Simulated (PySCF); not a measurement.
Bonds broken one at a time in the series SiH2(OH)-X. Gas-phase values, no solvent. One relaxed conformer stands for each flexible species; it need not be the lowest. Strings in code marks are SMILES.

Level of theory: PBE0-D4/def2-TZVP run with PySCF. 

| species | highest occupied spin orbital (eV) |
|---|---|
| radical fragment (`[OH]`) | -9.09 |
| whole molecule (`C[SiH2]O` (C–Si–O–H torsion 70°)) | – |
| radical fragment (`C[SiH2]`) | -5.90 |
| whole molecule (`CC[SiH2]O` (C–C–Si–O torsion -58°, C–Si–O–H torsion -73°)) | – |
| radical fragment (`[F]`) | -12.46 |
| whole molecule (`CO[SiH2]O` (C–O–Si–O torsion 66°, O–Si–O–H torsion 69°)) | – |
| radical fragment (`CN(C)[SiH2]`) | -5.07 |
| radical fragment (`C[C]=O`) | -5.75 |
| radical fragment (`C(=O)(C)[SiH2]`) | (withheld) |
| whole molecule (`O=C(O)[SiH2]O`) | – |
| radical fragment (`[S][SiH2]O` (H–O–Si–S torsion 49°)) | (withheld) |
| radical fragment (`C[S]`) | -6.58 |

Task: Some entries are withheld; supply them.

Result: 
- radical fragment (`C(=O)(C)[SiH2]`), highest occupied spin orbital (eV): -6.33
- radical fragment (`[S][SiH2]O` (H–O–Si–S torsion 49°)), highest occupied spin orbital (eV): -7.60
